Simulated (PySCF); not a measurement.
Gas-phase reaction: BF + HF = BHF₂

Energies from PySCF (xtb for GFN2), thermal terms from the rigid-rotor harmonic-oscillator model, ideal gas at 1 bar. Table values come from the NASA 1993 polynomials. † marks an energy on the PBE0/def2-TZVP geometry and frequencies; other levels use their own. 6-31G* has spherical d functions here. All species are closed-shell singlets. For this reaction the table lies outside the span of B3LYP, CCSD(T), M06-2X, MP2, PBE0, r2SCAN, ωB97M-V, ωB97X-V in their largest bases here; which side is off was not settled. The harmonic model lacks anharmonicity and excited electronic states, which grow with temperature; levels with a mode under 35 cm⁻¹ are left out. The table's entry may be an old estimate for BF, BHF₂ (not checked at source).

ΔH° and ΔS° at 298 K: table -345 kJ, -130 J/K; GFN2-xTB -478 kJ, -128 J/K; HF/6-31G* -403 kJ, -130 J/K; HF/def2-TZVP† -362 kJ, -130 J/K; M06-2X/def2-TZVP† -379 kJ, -130 J/K.

With the heat capacities included, give log10 K at 600, 800, 1400, 1600, 1800 K for each.


| T (K) | table | GFN2-xTB | HF/6-31G* | HF/def2-TZVP† | M06-2X/def2-TZVP† |
|---|---|---|---|---|---|
| 600 | 23.1 | 34.8 | 28.1 | 24.6 | 26.1 |
| 800 | 15.6 | 24.4 | 19.3 | 16.7 | 17.8 |
| 1400 | 5.9 | 11.0 | 8.0 | 6.5 | 7.2 |
| 1600 | 4.3 | 8.8 | 6.1 | 4.8 | 5.4 |
| 1800 | 3.0 | 7.1 | 4.6 | 3.5 | 4.1 |
Ten kJ in ΔG° is worth 0.87 decades in K at 600 K and 0.29 at 1800 K. Holding ΔH° and ΔS° at their 298 K values would give 3.2 (table), 7.2 (GFN2-xTB), 4.9 (HF/6-31G*) at 1800 K.
